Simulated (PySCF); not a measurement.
Gas-phase reaction: InH2Cl + Cl + HCl + N ⇌ InCl3.NH3

Method: PySCF energies plus ideal-gas RRHO corrections (1 bar). † marks an energy on the PBE0/def2-TZVP geometry and frequencies; other levels use their own. MP2 freezes the core. Open shells (unrestricted): Cl (multiplicity 2, electronic degeneracy 6), N (multiplicity 4); the rest are closed-shell singlets. Spin-orbit splitting is ignored; it lowers the true energy and changes the entropy of Cl. B3LYP is the form with VWN-RPA correlation. In: scalar-relativistic def2 core potential, no spin-orbit coupling. Adducts (InCl3.NH3) have no counterpoise correction, and HF, PBE, BLYP, B3LYP and PBE0 lack dispersion. InH2Cl, InCl3.NH3: computed as isolated molecules; such fragments, hydroxides, amides, oligomers or adducts are transient or little studied in the gas. MP2 isn't extrapolated to the basis-set limit; its ΔH°(298 K) is -1007.6 kJ in def2-SVP and -1047.8 kJ in def2-TZVPP. The harmonic model lacks anharmonicity and excited electronic states, which grow with temperature; levels with a mode under 35 cm⁻¹ are left out. Soft modes under 120 cm⁻¹ make the harmonic entropy rough for InCl3.NH3.

ΔH° and ΔS° at 298 K: B3LYP/def2-TZVP† -992 kJ, -376 J/K; M06-2X/def2-TZVP† -1061 kJ, -376 J/K; MP2/def2-TZVPP† -1048 kJ, -376 J/K; PBE/def2-SVP -1073 kJ, -376 J/K; PBE0/def2-QZVP† -1028 kJ, -376 J/K; PBE0/def2-TZVP -1027 kJ, -376 J/K.

With the heat capacities included, give log10 K (1 bar) at 500, 800, 1200, 1800, 2500 K from B3LYP/def2-TZVP†, M06-2X/def2-TZVP†, MP2/def2-TZVPP†, PBE/def2-SVP, PBE0/def2-QZVP†, PBE0/def2-TZVP.


```json
[
 {"T (K)": "500", "B3LYP/def2-TZVP†": "83.9", "M06-2X/def2-TZVP†": "91.2", "MP2/def2-TZVPP†": "89.8", "PBE/def2-SVP": "92.4", "PBE0/def2-QZVP†": "87.7", "PBE0/def2-TZVP": "87.6"},
 {"T (K)": "800", "B3LYP/def2-TZVP†": "45.0", "M06-2X/def2-TZVP†": "49.6", "MP2/def2-TZVPP†": "48.7", "PBE/def2-SVP": "50.4", "PBE0/def2-QZVP†": "47.4", "PBE0/def2-TZVP": "47.3"},
 {"T (K)": "1200", "B3LYP/def2-TZVP†": "23.4", "M06-2X/def2-TZVP†": "26.5", "MP2/def2-TZVPP†": "25.9", "PBE/def2-SVP": "27.0", "PBE0/def2-QZVP†": "25.0", "PBE0/def2-TZVP": "25.0"},
 {"T (K)": "1800", "B3LYP/def2-TZVP†": "9.1", "M06-2X/def2-TZVP†": "11.1", "MP2/def2-TZVPP†": "10.7", "PBE/def2-SVP": "11.5", "PBE0/def2-QZVP†": "10.2", "PBE0/def2-TZVP": "10.1"},
 {"T (K)": "2500", "B3LYP/def2-TZVP†": "1.1", "M06-2X/def2-TZVP†": "2.6", "MP2/def2-TZVPP†": "2.3", "PBE/def2-SVP": "2.9", "PBE0/def2-QZVP†": "1.9", "PBE0/def2-TZVP": "1.9"}
]
```
